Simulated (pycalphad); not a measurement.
All values are pycalphad results on the COST 507 light-alloy database (1999) (1 atm), not direct measurements. The database dates from 1999; later assessments differ in places, in temperatures and in the compounds included. Diffusion is slow at the low end, where real alloys seldom reach equilibrium.

**Al-0.869Cu-2.021Mg (wt.%): equilibrium cooling sequence**

| T (K) | phases above | phases below |
|---|---|---|
| 921.0 | liquid | fcc + liquid |
| 877.2 | fcc + liquid | fcc |
| 653.6 | fcc | fcc + SPHASE |
| 508.8 | fcc + SPHASE | fcc + SPHASE + TAU |
| 444.3 | fcc + SPHASE + TAU | fcc + TAU |

Changes were sought between steps of 40 K, so a narrower field can be missed.

Database names, with the compositions (at.%) that they take in these runs: SPHASE: Al 50 Cu 25 Mg 25; TAU: Al 50-52 Mg 39 Cu 9.
